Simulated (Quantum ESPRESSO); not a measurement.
K$_{2}$LiBiF$_{6}$, space group Fm-3m (No. 225):

```xyz
10
Lattice="0.0000 4.3606 4.3606 4.3606 0.0000 4.3606 4.3606 4.3606 0.0000" Properties=species:S:1:pos:R:3 pbc="T T T"
K      6.5409     6.5409     6.5409
K      2.1803     2.1803     2.1803
Li     4.3606     4.3606     4.3606
Bi     0.0000     0.0000     0.0000
F      2.2659     4.3606     4.3606
F      6.4552     4.3606     4.3606
F      4.3606     2.2659     4.3606
F      4.3606     6.4552     4.3606
F      4.3606     4.3606     2.2659
F      4.3606     4.3606     6.4552
```
Geometry: a computed entry of the Materials Project; it was not checked against measured cells. It is K2LiBiF6 in Fm-3m; whether this form has been observed was not checked. Stability against distortions was not tested.

```tsv
site	Wyckoff letter	site symmetry
K	c	-43m
Li	b	m-3m
Bi	a	m-3m
F	e	4mm
```

Cores are frozen. Against all-electron runs on small test molecules, this scheme's |Vzz| missed by −6 to +4 % (−29 % in KF) on F.

Task: Where does symmetry force the field gradient to vanish or to be axial, and what does the PAW reconstruction of the field gradient on a scalar-relativistic PBE ground state (a modified build of Quantum ESPRESSO, JTH datasets) give?

Result: 
```
site                                by symmetry  Vzz (a.u.)   η_Q
----  -----------------------------------------  ----------  ----
K                         vanishes (cubic site)           0     –
Li                        vanishes (cubic site)           0     –
Bi                        vanishes (cubic site)           0     –
F     axial, η = 0 (an axis of order 3 or more)       0.506  0.00
```
